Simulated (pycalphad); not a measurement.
All values are pycalphad results on the COST 507 light-alloy database (1999) (1 atm), not direct measurements. These are 1990s assessments: newer ones move some temperatures and phases. Kinetics are ignored, which matters at the lower temperatures.

Molar enthalpy of Cu-0.23Al (at.%) in equilibrium (SER reference):

```json
[
 {"T (K)": "1500", "H (kJ/mol)": "46.79", "phases": "liquid"},
 {"T (K)": "1420", "H (kJ/mol)": "44.28", "phases": "liquid"},
 {"T (K)": "1380", "H (kJ/mol)": "43.02", "phases": "liquid"},
 {"T (K)": "1340", "H (kJ/mol)": "28.56", "phases": "fcc"},
 {"T (K)": "1300", "H (kJ/mol)": "27.38", "phases": "fcc"},
 {"T (K)": "1260", "H (kJ/mol)": "26.19", "phases": "fcc"},
 {"T (K)": "1180", "H (kJ/mol)": "23.84", "phases": "fcc"},
 {"T (K)": "1100", "H (kJ/mol)": "21.52", "phases": "fcc"},
 {"T (K)": "1020", "H (kJ/mol)": "19.21", "phases": "fcc"},
 {"T (K)": "940", "H (kJ/mol)": "16.93", "phases": "fcc"},
 {"T (K)": "860", "H (kJ/mol)": "14.68", "phases": "fcc"},
 {"T (K)": "780", "H (kJ/mol)": "12.46", "phases": "fcc"},
 {"T (K)": "700", "H (kJ/mol)": "10.26", "phases": "fcc"},
 {"T (K)": "620", "H (kJ/mol)": "8.10", "phases": "fcc"},
 {"T (K)": "540", "H (kJ/mol)": "5.97", "phases": "fcc"}
]
```

Cooling from 1380 K to 1340 K, across the freezing range, releases 14.5 kJ/mol, or 228 J/g. The slope is 31 J/(mol K) in the liquid and 30 J/(mol K) just below the solidus, where it includes any heat of precipitation. Liquidus 1358 K, solidus 1358 K. Changes were sought between steps of 40 K, so a narrower field can be missed.
